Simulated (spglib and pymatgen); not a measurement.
**Sr₂SmTa(CuO₄)₂ structure problem**

A powder of Sr$_{2}$SmTa(CuO$_{4}$)$_{2}$ is tetragonal.

Simulated powder pattern, Cu Kα, λ = 1.54184 Å (kinematic, ideal powder, no thermal factors, no anomalous dispersion; the 18 strongest lines at most, above 1 %, up to 2θ = 90°):

```csv
2θ (°),I/Imax (%)
15.06,14
23.82,28
27.25,8.2
32.14,53
32.21,100
44.82,10.0
44.87,5.9
46.09,35
46.30,8.0
52.53,7.0
57.34,39
57.48,12
59.83,6.9
67.23,10
67.39,9.9
76.48,9.2
76.52,8.4
78.69,6.5
```

Question: Assign Miller indices and find the cell.

Answer: Centring P, a = 3.939 Å, b = 3.939 Å, c = 11.765 Å, α = 90.00°, β = 90.00°, γ = 90.00°. Lines: 15.06° (002), 23.82° (101), 27.25° (102), 32.14° (110), 32.21° (103), 44.82° (114), 44.87° (105), 46.09° (200), 46.30° (006), 52.53° (211), 57.34° (213), 57.48° (116), 59.83° (107), 67.23° (220), 67.39° (206), 76.48° (310), 76.52° (303), 78.69° (217). The structure behind the pattern has space group P4/mmm (No. 123); the lines alone need not fix it.

The structure is the DFT-relaxed one (GGA, GGA+U or r2SCAN) of Materials Project entry mp-20087. By spglib and pymatgen, symprec 0.01 Å.
